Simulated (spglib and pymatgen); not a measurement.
**Nd$_{2}$Zr$_{2}$O$_{7}$: one structure**

```yaml
crystal:
  lattice:
    - [0.00000, 5.35195, 5.35195]
    - [5.35195, 0.00000, 5.35195]
    - [5.35195, 5.35195, 0.00000]
  atoms:
    - { symbol: Nd, position: [0.12500, 0.12500, 0.12500] }
    - { symbol: Nd, position: [0.62500, 0.12500, 0.12500] }
    - { symbol: Nd, position: [0.12500, 0.12500, 0.62500] }
    - { symbol: Nd, position: [0.12500, 0.62500, 0.12500] }
    - { symbol: Zr, position: [0.62500, 0.62500, 0.62500] }
    - { symbol: Zr, position: [0.12500, 0.62500, 0.62500] }
    - { symbol: Zr, position: [0.62500, 0.62500, 0.12500] }
    - { symbol: Zr, position: [0.62500, 0.12500, 0.62500] }
    - { symbol: O, position: [0.00000, 0.00000, 0.00000] }
    - { symbol: O, position: [0.25000, 0.25000, 0.25000] }
    - { symbol: O, position: [0.29038, 0.29038, 0.70962] }
    - { symbol: O, position: [0.54038, 0.54038, 0.95962] }
    - { symbol: O, position: [0.70962, 0.70962, 0.29038] }
    - { symbol: O, position: [0.95962, 0.95962, 0.54038] }
    - { symbol: O, position: [0.70962, 0.29038, 0.29038] }
    - { symbol: O, position: [0.95962, 0.54038, 0.54038] }
    - { symbol: O, position: [0.29038, 0.70962, 0.70962] }
    - { symbol: O, position: [0.54038, 0.95962, 0.95962] }
    - { symbol: O, position: [0.29038, 0.70962, 0.29038] }
    - { symbol: O, position: [0.54038, 0.95962, 0.54038] }
    - { symbol: O, position: [0.70962, 0.29038, 0.70962] }
    - { symbol: O, position: [0.95962, 0.54038, 0.95962] }
```

Problem. Give the reciprocal lattice vectors (with 2π) and the volume of the Brillouin zone.

Solution. rows in 1/Å:
```
-0.5870   0.5870   0.5870
 0.5870  -0.5870   0.5870
 0.5870   0.5870  -0.5870
```

Zone volume 0.8090 Å⁻³.

Problem. Reduce the Γ-centred 6×6×6 Monkhorst–Pack mesh by symmetry and time reversal: how many points are left?

Solution. 16 of 216.

Problem. Give a standard band path and its points in this reciprocal basis.

Solution. One answer among several that fit: the path of Hinuma et al. (seekpath, lattice type cF2): Γ–X, X–U, K–Γ, Γ–L, L–W, W–X.

| point | k1 | k2 | k3 |
|---|---|---|---|
| Γ | 0.0000 | 0.0000 | 0.0000 |
| X | 0.5000 | 0.0000 | 0.5000 |
| U | 0.6250 | 0.2500 | 0.6250 |
| K | 0.3750 | 0.3750 | 0.7500 |
| L | 0.5000 | 0.5000 | 0.5000 |
| W | 0.5000 | 0.2500 | 0.7500 |

Structure: Materials Project mp-5977, relaxed with DFT. By spglib and pymatgen, symprec 0.01 Å.
